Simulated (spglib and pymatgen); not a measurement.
Film: CdRhF6, R-3, hexagonal axes (No. 148), a = b = 5.1153 Å, c = 14.3505 Å, α = β = 90.00°, γ = 120.00°.

Substrate: Cu, Fm-3m (No. 225), a = b = c = 3.5774 Å, α = β = γ = 90.00°; face (001).

Question: Find a small coincidence cell for low-index faces of CdRhF6 on Cu (001), and its misfit.

Answer: One answer among several that fit: lattice matching after Zur and McGill, cells up to 250 Å², about 3 % in length and 1 % in angle, strain as put on the film; geometry alone, chemistry at the interface ignored.

```csv
film face,film meshes,substrate meshes,area (Å²),side 1 (Å),side 2 (Å),angle (°),strain 1 (%),strain 2 (%)
(001),4,14,89.6,5.06,17.71,90.0,-1.1,-0.1
(100),3,34,217.6,5.06,43.00,90.0,-1.1,-0.1
(110),4,27,172.8,12.65,14.75,67.8,-0.8,+2.8
(012),4,18,115.2,5.06,22.77,90.0,-1.1,+1.2
```

Cu: Coordinates from mp-30 of the Materials Project (computed, not measured).

Structure: Materials Project mp-15638, relaxed with DFT. By spglib and pymatgen, symprec 0.01 Å.
